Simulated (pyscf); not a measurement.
One four-centre exchange on the singlet surface with elements of a group swapped. ωB97M-D3(BJ)/def2-TZVP, kJ/mol, from the separated reactants. Optimised with ωB97X-D3(BJ)/def2-SVP in PySCF.

```
step                                                 barrier  reaction energy  imaginary mode (i cm⁻¹)
---------------------------------------------------  -------  ---------------  -----------------------
`[OH][SiH3]` + `[SiH4]` → `[SiH3][SiH3]` + `[OH2]`     249.4            +90.4                      588
`[OH][SiH3]` + `[GeH4]` -> `[SiH3][GeH3]` + `[OH2]`      [?]              [?]                      493
```

Task: Some entries are withheld; supply them.

Result: 
- `[OH][SiH3]` + `[GeH4]` -> `[SiH3][GeH3]` + `[OH2]`, barrier: 222.3
- `[OH][SiH3]` + `[GeH4]` -> `[SiH3][GeH3]` + `[OH2]`, reaction energy: +74.5

Each row is the saddle that its search found. Elements up to Kr have no core potential and no relativistic terms here.
